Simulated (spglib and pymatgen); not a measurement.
**Li$_{2}$CaTa$_{2}$O$_{7}$: one structure**

```cif
data_Ca4Li8O28Ta8
_chemical_formula_sum 'Li8 Ca4 Ta8 O28'
_space_group_name_H-M_alt 'Cmcm'
_space_group_IT_number 63
_space_group_name_Hall '-C 2c 2'
_cell_length_a 18.01510
_cell_length_b 5.50267
_cell_length_c 5.51455
_cell_angle_alpha 90.000
_cell_angle_beta 90.000
_cell_angle_gamma 90.000
loop_
_space_group_symop_operation_xyz
  'x, y, z'
  '-x, -y, -z'
  '-x, -y, z+1/2'
  'x, y, -z+1/2'
  'x, -y, -z'
  '-x, y, z'
  '-x, y, -z+1/2'
  'x, -y, z+1/2'
  'x+1/2, y+1/2, z'
  '-x+1/2, -y+1/2, -z'
  '-x+1/2, -y+1/2, z+1/2'
  'x+1/2, y+1/2, -z+1/2'
  'x+1/2, -y+1/2, -z'
  '-x+1/2, y+1/2, z'
  '-x+1/2, y+1/2, -z+1/2'
  'x+1/2, -y+1/2, z+1/2'
loop_
_atom_site_label
_atom_site_type_symbol
_atom_site_symmetry_multiplicity
_atom_site_Wyckoff_symbol
_atom_site_fract_x
_atom_site_fract_y
_atom_site_fract_z
_atom_site_occupancy
Li1 Li 8 e 0.26315 0.00000 0.00000 1
Ca1 Ca 4 c 0.00000 0.25096 0.25000 1
Ta1 Ta 8 g 0.38679 0.25419 0.25000 1
O1 O 4 c 0.00000 0.66965 0.25000 1
O2 O 8 g 0.28463 0.30303 0.25000 1
O3 O 8 e 0.37994 0.00000 0.00000 1
O4 O 8 e 0.08469 0.00000 0.00000 1
```

Problem. Treat the ions as point charges Li +1, Ca +2, Ta +5, O -2: what are the Madelung potentials and the lattice sum per formula unit?

Solution. Ewald energy -471.90 eV per Li2CaTa2O7 (-45531 kJ/mol). Potentials: Li (8e) -19.09 V, Ca (4c) -19.12 V, Ta (8g) -51.37 V, O (4c) 26.18 V, O (8g) 21.46 V, O (8e at 0.380, 0.000, 0.000) 26.41 V, O (8e at 0.085, 0.000, 0.000) 27.47 V (zero of potential: the cell average). This is the point-charge term alone, without repulsion, polarisation or covalency.

The structure is the DFT-relaxed one (GGA, GGA+U or r2SCAN) of Materials Project entry mp-1190183. By spglib and pymatgen, symprec 0.01 Å.
